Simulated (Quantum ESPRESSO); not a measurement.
Several settings converged on CsI (Pm-3m, 2 atoms in the cell)

```
CsI
1.0
    4.55629     0.00000     0.00000
    0.00000     4.55629     0.00000
    0.00000     0.00000     4.55629
Cs I
1 1
Direct
  0.00000   0.00000   0.00000
  0.50000   0.50000   0.50000
```

Base method: PBEsol, GBRV 1.5 ultrasoft (PBESOL) pseudopotentials (plane waves; Quantum ESPRESSO 7.5).

Base settings: ecutwfc = 40 Ry; ecutrho = 200 Ry; occupations = smearing; smearing = fermi-dirac; degauss = 0.000734986 Ry; potentials = {Cs: cs_pbesol_v1.uspp.F.UPF, I: i_pbesol_v1.uspp.F.UPF}; K_POINTS = automatic 6 6 6 0 0 0; conv_thr = 1e-09 Ry; mixing_beta = 0.5.

Core times come from one kind of shared machine, to one figure; runs under 30 s give none.

**Zone-centre phonons against the SCF threshold**

In this ladder: occupations = fixed; smearing = default; degauss = default; nbnd = 12; ph.x.tr2_ph = 1e-14; ph.x.fildyn = dyn.G; ph.x.epsil = true; dynmat.x.fildyn = dyn.G; dynmat.x.asr = simple.

The mesh stays at the base's, so the ladder's end is converged at best in this setting alone.

```csv
conv_thr,largest Born charge (mean of the diagonal) (e),core time / last (rough)
7.3e-05 Ry,1.318,1
7.3e-07 Ry,1.329,0.7
7.3e-09 Ry,1.325,0.7
7.3e-13 Ry,1.326,1
```

Coarsest conv_thr that holds the largest Born charge (mean of the diagonal) within 0.005 e of the last step, with all finer ones: 7.3e-07 Ry; the step before is off by 0.007 e.

**The dielectric constant against the mesh**

In this ladder: occupations = fixed; smearing = default; degauss = default; nbnd = 12; ph.x.tr2_ph = 1e-14; ph.x.trans = false; ph.x.epsil = true; ph.x.zeu = true.

| K_POINTS | largest Born charge (mean of the diagonal) (e) | mean ε∞ |
|---|---|---|
| automatic 2 2 2 0 0 0 | 1.962 | 4.879 |
| automatic 3 3 3 0 0 0 | 1.432 | 3.730 |
| automatic 4 4 4 0 0 0 | 1.352 | 3.517 |
| automatic 6 6 6 0 0 0 | 1.325 | 3.431 |
| automatic 13 13 13 0 0 0 | 1.323 | 3.414 |

Coarsest K_POINTS that holds the mean ε∞ within 0.5 of the last step, with all finer ones: automatic 3 3 3 0 0 0; the step before is off by 1.5.

Coarsest K_POINTS that holds the largest Born charge (mean of the diagonal) within 0.05 e of the last step, with all finer ones: automatic 4 4 4 0 0 0; the step before is off by 0.11 e.

On the base run: the starting cell has typed, rounded lattice constants, without a prior relaxation at this level. Its lattice was rescaled by up to half a per cent.
